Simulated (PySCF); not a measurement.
Gas-phase reaction: B2H6 + BBr3 = 3 BH + 3 HBr

Energies from PySCF (xtb for GFN2), thermal terms from the rigid-rotor harmonic-oscillator model, ideal gas at 1 bar. † marks an energy on the PBE0/def2-TZVP geometry and frequencies; other levels use their own. MP2 and CCSD(T) freeze the core. All species are closed-shell singlets. Br: all electrons, no relativistic terms. MP2 isn't extrapolated to the basis-set limit. CCSD(T) isn't extrapolated to the basis-set limit.

| level | ΔH°(298 K), kJ |
|---|---|
| BLYP/def2-TZVP† | ? |
| CCSD(T)/def2-SVP† | 1351 |
| GFN2-xTB | 1568 |
| MP2/def2-TZVPP† | ? |
| PBE0/def2-TZVP | 1500 |
| ωB97M-V/def2-TZVP† | ? |

### Question
Some entries are withheld; supply them.

### Answer

- BLYP/def2-TZVP†, ΔH°(298 K), kJ: 1367
- MP2/def2-TZVPP†, ΔH°(298 K), kJ: 1473
- ωB97M-V/def2-TZVP†, ΔH°(298 K), kJ: 1419
